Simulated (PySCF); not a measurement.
Gas-phase reaction: 2 vinylsilane + 4 CH → 2 H₃SiCCH + C₄H₈ (trans-2-butene)

Method: PySCF energies (xtb for GFN2) plus ideal-gas RRHO corrections (1 bar). † marks an energy on the PBE0/def2-TZVP geometry and frequencies; other levels use their own. Open shells (unrestricted): CH (multiplicity 2); the rest are closed-shell singlets. GFN2 has no spin-polarisation term. Spin-orbit splitting is ignored; it lowers the true energy and changes the entropy of CH. B3LYP is the form with VWN-RPA correlation. Warning, spin contamination: CH (B3LYP/def2-TZVP†, M06-2X/def2-TZVP†, ωB97X-V/def2-TZVP†).

B3LYP/def2-TZVP† gives ΔH°(298 K) = -2065 kJ.

**Question.** What do ωB97X-V/def2-TZVP†, GFN2-xTB, M06-2X/def2-TZVP† give?

**Answer.** ωB97X-V/def2-TZVP†: -2091 kJ; GFN2-xTB: -2502 kJ; M06-2X/def2-TZVP†: -2128 kJ. For scale, ΔH°(298 K) is -2065 kJ at this level, -2104 kJ at ωB97M-V/def2-TZVP†, and runs from -2502 to -2064 kJ over the 14 levels computed.
